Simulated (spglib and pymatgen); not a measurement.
Simulated powder pattern, Cu Kα1, λ = 1.54056 Å (kinematic, ideal powder, no thermal factors, no anomalous dispersion; the 14 strongest lines at most, above 1 %, up to 2θ = 90°):

```csv
2θ (°),I/Imax (%)
17.94,100
20.75,52
29.51,100
34.75,52
42.22,47
46.22,21
47.49,25
52.35,40
55.79,22
61.24,28
64.37,21
69.42,18
84.72,21
87.51,13
```

Pick the candidate that matches the pattern.
A. K2NaIrF6, Fm-3m (No. 225), a = b = c = 8.5550 Å, α = β = γ = 90.00°
B. KRb2IrF6, Fm-3m (No. 225), a = b = c = 9.1241 Å, α = β = γ = 90.00°
C. KNaMg2F6, Fm-3m (No. 225), a = b = c = 8.0151 Å, α = β = γ = 90.00°
D. KNaMg2F6, P4/mmm (No. 123), a = b = 4.0076 Å, c = 7.9949 Å, α = β = γ = 90.00°

A, K2NaIrF6, Fm-3m (No. 225), a = b = c = 8.5550 Å, α = β = γ = 90.00°

Other candidates: KNaMg2F6, DFT-relaxed, Materials Project mp-1223317; KNaMg2F6, DFT-relaxed, Materials Project mp-1223318; KRb2IrF6, DFT-relaxed, Materials Project mp-1113764.

The structure is the DFT-relaxed one (GGA, GGA+U or r2SCAN) of Materials Project entry mp-1111884. (spglib and pymatgen; tolerance 0.01 Å.)
